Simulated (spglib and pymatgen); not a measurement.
Total pair distribution g(r) of the ideal crystal, all pairs weighted alike, broadened by a Gaussian of σ = 0.08 Å:

```
r (Å) | g(r)
      2.3 |  0.00
      2.4 |  0.02
      2.5 | ## 0.41
      2.6 | ########### 1.83
      2.7 | ###################### 3.63
      2.8 | ############################## 4.98
      2.9 | ############ 2.06
      3.0 | # 0.19
      3.1 |  0.00
      3.2 |  0.00
      3.3 |  0.00
      3.4 |  0.00
      3.5 |  0.00
      3.6 |  0.02
      3.7 | ## 0.31
      3.8 | ####### 1.16
      3.9 | ####### 1.21
      4.0 | ############## 2.30
      4.1 | #################### 3.24
      4.2 | ######## 1.38
      4.3 | ###### 1.06
      4.4 | ### 0.55
      4.5 |  0.07
      4.6 | # 0.21
      4.7 | ########### 1.81
      4.8 | ###################### 3.66
      4.9 | ############# 2.16
      5.0 | ########## 1.73
      5.1 | ####### 1.21
      5.2 | # 0.21
      5.3 |  0.01
      5.4 |  0.03
      5.5 | ## 0.28
      5.6 | #### 0.59
      5.7 | ## 0.27
      5.8 | # 0.15
      5.9 | ### 0.48
      6.0 | ### 0.45
```

Q: Pick the candidate that matches the pair distribution.
A. MnZnF6, R-3, hexagonal axes (No. 148), a = b = 4.9025 Å, c = 13.3052 Å, α = β = 90.00°, γ = 120.00°
B. Mn3ZnC, Pm-3m (No. 221), a = b = c = 3.8755 Å, α = β = γ = 90.00°
C. Mn2ZnTe4, Fd-3m, origin choice 1 (No. 227), a = b = c = 11.5299 Å, α = β = γ = 90.00°
D. K2ZnTe2, Ibam (No. 72), a = 7.2870 Å, b = 14.0933 Å, c = 6.9508 Å, α = β = γ = 90.00°

A: C, Mn2ZnTe4, Fd-3m, origin choice 1 (No. 227), a = b = c = 11.5299 Å, α = β = γ = 90.00°

Other candidates: K2ZnTe2, DFT-relaxed, Materials Project mp-12535; Mn3ZnC, DFT-relaxed, Materials Project mp-2930; MnZnF6, DFT-relaxed, Materials Project mp-1386276.

Structure: Materials Project mp-1104014, relaxed with DFT. Worked out with spglib and pymatgen to 0.01 Å.
